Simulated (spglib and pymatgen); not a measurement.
**LiCd₃: one structure**

```cif
data_Cd6Li2
_chemical_formula_sum 'Li2 Cd6'
_space_group_name_H-M_alt 'P63/mmc'
_space_group_IT_number 194
_space_group_name_Hall '-P 6c 2c'
_cell_length_a 6.11013
_cell_length_b 6.11013
_cell_length_c 4.84924
_cell_angle_alpha 90.000
_cell_angle_beta 90.000
_cell_angle_gamma 120.000
loop_
_atom_site_label
_atom_site_type_symbol
_atom_site_symmetry_multiplicity
_atom_site_Wyckoff_symbol
_atom_site_fract_x
_atom_site_fract_y
_atom_site_fract_z
_atom_site_occupancy
Li1 Li 2 d 0.66667 0.33333 0.25000 1
Cd1 Cd 6 h 0.16988 0.33976 0.25000 1
```

### Question
Compute the powder pattern for Cu Kα radiation (λ = 1.54184 Å).

### Answer
Simulated powder pattern, Cu Kα, λ = 1.54184 Å (kinematic, ideal powder, no thermal factors, no anomalous dispersion; the 30 strongest lines at most, above 1 %, up to 2θ = 90°):

```tsv
2θ (°)	d (Å)	I/Imax (%)	hkl
16.75	5.292	9.8	(1 0 -1 0)
24.91	3.575	35	(1 0 -1 1)
29.23	3.055	14	(1 1 -2 0)
33.88	2.646	24	(2 0 -2 0)
37.08	2.425	25	(0002)
38.77	2.323	100	(2 0 -2 1)
40.94	2.204	2.1	(1 0 -1 2)
45.34	2.000	3.5	(2 1 -3 0)
47.90	1.899	7.0	(1 1 -2 2)
49.29	1.849	7.8	(2 1 -3 1)
51.10	1.788	15	(2 0 -2 2)
51.83	1.764	2.8	(3 0 -3 0)
59.83	1.546	2.9	(1 0 -1 3)
59.96	1.543	2.9	(2 1 -3 2)
60.62	1.528	17	(2 2 -4 0)
65.43	1.426	2.7	(3 0 -3 2)
66.57	1.405	4.0	(3 1 -4 1)
67.96	1.379	18	(2 0 -2 3)
71.29	1.323	2.6	(4 0 -4 0)
73.24	1.292	19	(2 2 -4 2)
74.32	1.276	14	(4 0 -4 1)
75.65	1.257	2.1	(2 1 -3 3)
78.98	1.212	2.6	(0004)
81.79	1.178	3.0	(3 2 -5 1)
83.19	1.161	3.4	(4 0 -4 2)
83.77	1.155	1.3	(4 1 -5 0)
86.34	1.127	1.2	(1 1 -2 4)
88.77	1.102	3.0	(2 0 -2 4)
```

Coordinates from mp-865612 of the Materials Project (computed, not measured). Analysis: spglib and pymatgen, 0.01 Å.
